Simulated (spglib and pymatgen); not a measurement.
```cif
data_Se12Ta4Tl4
_chemical_formula_sum 'Ta4 Tl4 Se12'
_space_group_name_H-M_alt 'Pnma'
_space_group_IT_number 62
_space_group_name_Hall '-P 2ac 2n'
_cell_length_a 9.84224
_cell_length_b 3.65071
_cell_length_c 15.34573
_cell_angle_alpha 90.000
_cell_angle_beta 90.000
_cell_angle_gamma 90.000
loop_
_atom_site_label
_atom_site_type_symbol
_atom_site_symmetry_multiplicity
_atom_site_Wyckoff_symbol
_atom_site_fract_x
_atom_site_fract_y
_atom_site_fract_z
_atom_site_occupancy
Ta1 Ta 4 c 0.15830 0.25000 0.57201 1
Tl1 Tl 4 c 0.00087 0.25000 0.17198 1
Se1 Se 4 c 0.02885 0.25000 0.40355 1
Se2 Se 4 c 0.24378 0.25000 0.71854 1
Se3 Se 4 c 0.18894 0.25000 0.00218 1
```

**Question.** Decompose the zone-centre vibrations into irreducible representations and say which are IR or Raman active.

**Answer.** Point group mmm, 20 atoms in the primitive cell, 60 modes. Γ = 10Ag + 5B1g + 10B2g + 5B3g + 5Au + 10B1u + 5B2u + 10B3u. Acoustic: B1u + B2u + B3u. IR active: 9B1u + 4B2u + 9B3u. Raman active: 10Ag + 5B1g + 10B2g + 5B3g. Silent: 5Au. (Labels as in phonopy's character tables, standard setting.)

Coordinates from mp-12027 of the Materials Project (computed, not measured). By spglib and pymatgen, symprec 0.01 Å.
